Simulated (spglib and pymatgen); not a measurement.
```yaml
crystal:
  lattice:
    - [7.76146, 4.48108, 3.60852]
    - [-7.76146, 4.48108, 3.60852]
    - [0.00000, -8.96216, 3.60852]
  atoms:
    - { symbol: Er, position: [0.70537, 0.97746, 0.90626] }
    - { symbol: Er, position: [0.29463, 0.02254, 0.09374] }
    - { symbol: Er, position: [0.90626, 0.70537, 0.97746] }
    - { symbol: Er, position: [0.09374, 0.29463, 0.02254] }
    - { symbol: Er, position: [0.97746, 0.90626, 0.70537] }
    - { symbol: Er, position: [0.02254, 0.09374, 0.29463] }
    - { symbol: Er, position: [0.50000, 0.50000, 0.50000] }
    - { symbol: Ir, position: [0.00000, 0.00000, 0.00000] }
    - { symbol: I, position: [0.77431, 0.32542, 0.92971] }
    - { symbol: I, position: [0.22569, 0.67458, 0.07029] }
    - { symbol: I, position: [0.92971, 0.77431, 0.32542] }
    - { symbol: I, position: [0.07029, 0.22569, 0.67458] }
    - { symbol: I, position: [0.32542, 0.92971, 0.77431] }
    - { symbol: I, position: [0.67458, 0.07029, 0.22569] }
    - { symbol: I, position: [0.61123, 0.83730, 0.53420] }
    - { symbol: I, position: [0.38877, 0.16270, 0.46580] }
    - { symbol: I, position: [0.53420, 0.61123, 0.83730] }
    - { symbol: I, position: [0.46580, 0.38877, 0.16270] }
    - { symbol: I, position: [0.83730, 0.53420, 0.61123] }
    - { symbol: I, position: [0.16270, 0.46580, 0.38877] }
```

### Question
Compute the reciprocal basis b1, b2, b3 (a_i·b_j = 2π δ_ij).

### Answer
rows in 1/Å:
```
 0.4048   0.2337   0.5804
-0.4048   0.2337   0.5804
 0.0000  -0.4674   0.5804
```

Zone volume 0.3294 Å⁻³.

### Question
How many irreducible k-points remain of a Γ-centred 3×3×3 mesh, with time reversal?

### Answer
6 of 27.

Coordinates from mp-1105808 of the Materials Project (computed, not measured). Analysis: spglib and pymatgen, 0.01 Å.
